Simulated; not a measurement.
## Quick settings and what they miss: Mg2Zn (P1, 6 atoms in the cell)

Self-consistent single point.

```
CELL_PARAMETERS angstrom
      5.24794     0.00000     0.00000
     -2.62397     4.54485     0.00000
      0.00000     0.00000     4.98428
ATOMIC_POSITIONS crystal
  Mg 0.66359 0.00623 0.99959
  Mg 0.33702 0.34453 0.99554
  Mg 0.99537 0.66145 0.01533
  Mg 0.00472 0.00125 0.49068
  Zn 0.33519 0.65997 0.49014
  Zn 0.66412 0.32658 0.50872
```

Method: PBEsol, PAW files made with PBE (plane waves).

Base settings: basis.ecutwfc = 420 eV; kpoints.mp_grid.grid = 5 5 5; hamiltonian.xc = pbesol; hamiltonian.pseudopotentials = {kind: paw} (the program's default PAW files); scf.occupations.method = fermi_dirac; scf.occupations.width = 0.1 eV.

Tight run (finer mesh or higher cutoff; not a proven limit): basis.ecutwfc: 420 eV → 590 eV; kpoints.mp_grid.grid: 5 5 5 → 7 7 7; scf.convergence.dr2_threshold: default (1e-07 eV) → 1e-09 eV. It gave Fermi level (on the code's own zero) 7.07 eV; pressure -1.60 GPa; largest force (vector length) 0.283 eV/Å.

Quick runs, as changes from the base:
- A: the base itself
- B: basis.ecutwfc: 420 eV → 250 eV; kpoints.mp_grid.grid: 5 5 5 → 6 6 6; hamiltonian.xc: pbesol → lda; scf.convergence.dr2_threshold: default (1e-07 eV) → 0.001 eV [LDA (PW92)]
- C: basis.ecutwfc: 420 eV → 295 eV; kpoints.mp_grid.grid: 5 5 5 → 4 4 4; hamiltonian.xc: pbesol → lda; scf.occupations.method: fermi_dirac → gaussian; scf.occupations.width: 0.1 eV → 0.136 eV [LDA (PW92)]
- D: basis.ecutwfc: 420 eV → 210 eV; kpoints.mp_grid.grid: 5 5 5 → 2 2 2
- E: basis.ecutwfc: 420 eV → 250 eV; kpoints.mp_grid.grid: 5 5 5 → 3 3 3

Energies are extrapolated to zero smearing width, which holds to low order in the width alone.

Dashes: energy of B, C, another energy zero.

† marks runs with another functional, U, potentials or spin treatment: their distance from the tight run is not a convergence error alone.

The count of work is k-points × plane waves × bands × iterations; it is no time. 

Pressures in the table are the program's without its Pulay estimate, at a fixed set of plane waves; the tight run's value above holds the estimate.

The starting cell comes from a database of computed structures (which also holds hypothetical and non-ambient phases and stackings), without a prior relaxation at this level. Its atoms were displaced at random from the sites of space group no. 189.

```tsv
run	energy less tight (meV/atom)	pressure less tight (GPa)	largest miss in a force vector (eV/Å)	count of work / tight
A	0.8	-0.03	0.017	0.18
B†	–	-31.44	0.023	0.092
C†	–	-7.34	0.040	0.062
D	2888.1	-110.83	0.107	0.0076
E	533.0	-29.30	0.046	0.019
```

Among the runs at the tight run's level, the energy misses run from 0.8 to 2888.1 meV/atom.

Left out of this page: 1 run of the series outside the window shown, repeating another row's setting, or not comparable.

Keys are those of the program.
